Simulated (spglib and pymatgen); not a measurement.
The cell below is in an arbitrary setting: basis, origin, orientation and order of atoms are not standard.

```xyz
40
Lattice="15.2858 0.0000 -21.1388 -4.2283 3.9933 21.1388 11.0574 0.0000 0.0000" Properties=species:S:1:pos:R:3 pbc="T T T"
La    14.4623     1.1805   -12.3590
La     8.7031     3.1771     0.2968
La    12.8278     1.1805     1.8103
La     7.0686     3.1771    14.4661
La    21.6027     1.1805   -14.4792
La    19.3837     3.1771    -3.8887
La     2.1472     1.1805     5.9958
La    -0.0718     3.1771    16.5863
S     12.1841     3.1771     7.9913
S     14.7890     3.1771     0.7618
S      4.1380     3.1771     6.9830
S      7.2290     3.1771     4.7254
S     13.5764     1.1805    -6.0892
S     17.3444     3.1771    -1.7812
S     17.3929     1.1805    -4.8759
S     -0.8732     1.1805     5.9049
S      9.8857     1.1805     2.2733
S      4.4524     3.1771    12.3713
S      7.9545     3.1771     8.1964
S      0.9715     3.1771    13.6924
S     20.5594     1.1805   -11.5853
S     22.4041     3.1771    -3.7978
S      9.0743     1.1805    -1.8023
S     17.0785     1.1805   -10.2642
S      9.3468     1.1805    -5.8842
S     11.7679     1.1805    -8.7950
S     11.6452     3.1771    -0.1662
S     12.4565     3.1771     3.9094
S      4.1865     1.1805     3.8883
S      9.7630     3.1771    10.9021
S     14.3019     1.1805    -2.6183
S      6.7419     1.1805     1.3453
Tm     5.0058     1.1805    -0.7052
Tm    11.7101     1.1805    -2.1215
Tm     6.8345     3.1771    10.6337
Tm    18.2839     1.1805    -7.6831
Tm     3.2470     3.1771     9.7902
Tm    16.5251     3.1771     2.8123
Tm     9.8207     3.1771     4.2286
Tm    14.6964     1.1805    -8.5265
```

Question: Determine the space group and list the independent atoms.

Answer: Monoclinic, point group 2/m, Pearson symbol mP40; the primitive cell holds 40 atoms. Sites, in one of the equivalent choices of origin:

Space group P2₁/m (No. 11); a = 11.0574 Å, b = 3.9933 Å, c = 21.5575 Å, α = γ = 90.00°, β = 101.31°

```json
[
 {"atom": "La", "site": "2e", "symmetry": "m", "x": "0.3009", "y": "0.2500", "z": "0.2348"},
 {"atom": "La", "site": "2e", "symmetry": "m", "x": "0.9083", "y": "0.2500", "z": "0.1345"},
 {"atom": "La", "site": "2e", "symmetry": "m", "x": "0.6900", "y": "0.2500", "z": "0.2662"},
 {"atom": "La", "site": "2e", "symmetry": "m", "x": "0.2002", "y": "0.7500", "z": "0.5358"},
 {"atom": "Tm", "site": "2e", "symmetry": "m", "x": "0.5527", "y": "0.2500", "z": "0.5832"},
 {"atom": "Tm", "site": "2e", "symmetry": "m", "x": "0.0280", "y": "0.7500", "z": "0.3498"},
 {"atom": "Tm", "site": "2e", "symmetry": "m", "x": "0.1822", "y": "0.7500", "z": "0.0468"},
 {"atom": "Tm", "site": "2e", "symmetry": "m", "x": "0.5219", "y": "0.7500", "z": "0.0867"},
 {"atom": "S", "site": "2e", "symmetry": "m", "x": "0.0875", "y": "0.2500", "z": "0.9659"},
 {"atom": "S", "site": "2e", "symmetry": "m", "x": "0.2046", "y": "0.2500", "z": "0.6351"},
 {"atom": "S", "site": "2e", "symmetry": "m", "x": "0.2534", "y": "0.7500", "z": "0.3263"},
 {"atom": "S", "site": "2e", "symmetry": "m", "x": "0.6338", "y": "0.2500", "z": "0.0354"},
 {"atom": "S", "site": "2e", "symmetry": "m", "x": "0.4921", "y": "0.7500", "z": "0.2195"},
 {"atom": "S", "site": "2e", "symmetry": "m", "x": "0.2538", "y": "0.2500", "z": "0.8282"},
 {"atom": "S", "site": "2e", "symmetry": "m", "x": "0.1250", "y": "0.7500", "z": "0.1621"},
 {"atom": "S", "site": "2e", "symmetry": "m", "x": "0.3586", "y": "0.2500", "z": "0.4862"},
 {"atom": "S", "site": "2e", "symmetry": "m", "x": "0.0575", "y": "0.2500", "z": "0.4423"},
 {"atom": "S", "site": "2e", "symmetry": "m", "x": "0.9648", "y": "0.2500", "z": "0.2705"},
 {"atom": "S", "site": "2e", "symmetry": "m", "x": "0.5437", "y": "0.2500", "z": "0.3659"},
 {"atom": "S", "site": "2e", "symmetry": "m", "x": "0.3429", "y": "0.2500", "z": "0.0979"}
]
```

The structure is the DFT-relaxed one (GGA, GGA+U or r2SCAN) of Materials Project entry mp-1199053. (spglib and pymatgen; tolerance 0.01 Å.)
